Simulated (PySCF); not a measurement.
Metal–ligand bonds in Zn(F)1–Y. Gas-phase values, no solvent. One relaxed conformer stands for each flexible species; it need not be the lowest. Multiplicities are imposed; where one is given, others were not computed. Strings in code marks are SMILES.

The HOMO from two functionals at the same geometries (PBE-D3(BJ)/def2-SVP), both in PySCF: PBE-D3(BJ)/def2-TZVP and B3LYP-D3(BJ)/def2-TZVP. B3LYP has the VWN-RPA correlation part, as in Gaussian. 

```csv
species,PBE-D3(BJ)/def2-TZVP (eV)
Y = F,-8.58
Y = Br,-7.58
Y = NH2,-6.26
Y = CH3,-7.63
```

Question: What does B3LYP-D3(BJ)/def2-TZVP give for each?

Answer: 
- Y = F: -10.29
- Y = Br: -8.61
- Y = NH2: -7.42
- Y = CH3: -8.61
Over these rows, drawn at random from the members with no instability flagged (it was tested for open shells, ions and some series alone), PBE minus B3LYP-D3(BJ): mean +1.22 eV, from +0.98 eV to +1.71 eV.
